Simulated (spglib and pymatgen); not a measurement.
Input:

```cif
data_Ce2Cu2Ge4
_chemical_formula_sum 'Ce2 Cu2 Ge4'
_space_group_name_H-M_alt 'P 1'
_space_group_IT_number 1
_cell_length_a 8.76379
_cell_length_b 8.76379
_cell_length_c 4.23455
_cell_angle_alpha 90.000
_cell_angle_beta 90.000
_cell_angle_gamma 151.318
loop_
_space_group_symop_operation_xyz
  'x, y, z'
loop_
_atom_site_label
_atom_site_type_symbol
_atom_site_fract_x
_atom_site_fract_y
_atom_site_fract_z
_atom_site_occupancy
Ce1 Ce 0.39373 0.60627 0.75000 1
Ce2 Ce 0.60627 0.39373 0.25000 1
Cu1 Cu 0.17827 0.82173 0.75000 1
Cu2 Cu 0.82173 0.17827 0.25000 1
Ge1 Ge 0.03897 0.96103 0.75000 1
Ge2 Ge 0.96103 0.03897 0.25000 1
Ge3 Ge 0.74863 0.25137 0.75000 1
Ge4 Ge 0.25137 0.74863 0.25000 1
```

Question: Determine the space group and list the independent atoms.

Answer: Orthorhombic, point group mmm, Pearson symbol oS16; the primitive cell holds 8 atoms. Sites, in one of the equivalent choices of origin:

Space group Cmcm (No. 63); a = 4.3414 Å, b = 16.9814 Å, c = 4.2345 Å, α = 90.00°, β = 90.00°, γ = 90.00°

| atom | site | symmetry | x | y | z |
|---|---|---|---|---|---|
| Ce | 4c | m2m | 0.0000 | 0.6063 | 0.2500 |
| Cu | 4c | m2m | 0.0000 | 0.1783 | 0.7500 |
| Ge | 4c | m2m | 0.0000 | 0.0390 | 0.7500 |
| Ge | 4c | m2m | 0.0000 | 0.2514 | 0.2500 |

The structure is the DFT-relaxed one (GGA, GGA+U or r2SCAN) of Materials Project entry mp-1080708. (spglib and pymatgen; tolerance 0.01 Å.)
